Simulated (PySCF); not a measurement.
trifluoroiodomethane (CF3I), SMILES FC(F)(F)I.

The structure is a stationary point at r2SCAN-D4/def2-SVP. The def2 effective core potentials stand for the cores of I; spin–orbit coupling is left out.

All values below come from r2SCAN-D4/def2-SVP run with PySCF.

Frequencies are harmonic and unscaled.

Modes within 1.5 cm⁻¹ of each other (mostly degenerate sets) share a row, with their intensities summed.

```tsv
mode	ν (cm⁻¹)	IR (km/mol)	Raman (Å⁴/amu)	depolarisation	moving atoms (share of kinetic energy)
1–2	268	0.0	3.1	0.75	F 89 %
3	275	0.8	8.4	0.28	F 57 %, I 35 %
4–5	542	2.5	2.4	0.75	F 92 %, C 8 %
6	750	72.8	5.3	0.03	F 76 %, C 23 %
7	1068	646.4	3.4	0.66	C 63 %, F 37 %
8–9	1235	555.6	0.7	0.75	C 74 %, F 26 %
```
